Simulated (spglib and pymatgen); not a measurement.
An unreduced description of a crystal follows.

```
CELL_PARAMETERS angstrom
      0.00000     0.00000    -4.71855
     -4.71855     4.71855     4.71855
      4.71855     0.00000     4.71855
ATOMIC_POSITIONS crystal
  Eu 0.88702 0.53966 0.52148
  In 0.38702 0.03966 0.52148
  In 0.88702 0.53966 0.02148
  In 0.38702 0.03966 0.02148
```

Problem. Find the space group, the conventional cell and the occupied Wyckoff positions.

Solution. Cubic, point group m-3m, Pearson symbol cP4, Cu3Au type structure; the primitive cell holds 4 atoms. Sites, in one of the equivalent choices of origin:

Space group Pm-3m (No. 221); a = b = c = 4.7185 Å, α = β = γ = 90.00°

| atom | site | symmetry | x | y | z |
|---|---|---|---|---|---|
| Eu | 1a | m-3m | 0.0000 | 0.0000 | 0.0000 |
| In | 3c | 4/mm.m | 0.0000 | 0.5000 | 0.5000 |

The structure is the DFT-relaxed one (GGA, GGA+U or r2SCAN) of Materials Project entry mp-1184378. Worked out with spglib and pymatgen to 0.01 Å.
